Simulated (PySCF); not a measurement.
SiH₂I₂, SMILES I[SiH2]I.

Coordinates come from a B3LYP-D3(BJ)/def2-SVP optimisation. The isomer is the one that the SMILES or the coordinates give; other isomers of the formula were not compared. The def2 effective core potentials stand for the cores of I; spin–orbit coupling is left out.

All values below come from PySCF with M06-2X/def2-TZVPD.

Symmetry labels are those of the subgroup C2v that the program uses (full group C2v).

Computed valence orbital energies around the gap with their symmetry:
```
orbital  symmetry  energy (eV)
-------  --------  -----------
HOMO−7         A1       -16.63
HOMO−6         B2       -12.38
HOMO−5         A1       -11.41
HOMO−4         B1       -10.95
HOMO−3         A1        -9.31
HOMO−2         A2        -9.15
HOMO−1         B2        -9.05
HOMO           B1        -8.86
LUMO           A1        -1.00
LUMO+1         B1        -0.18
LUMO+2         A1         0.39
LUMO+3         A1         0.48
```
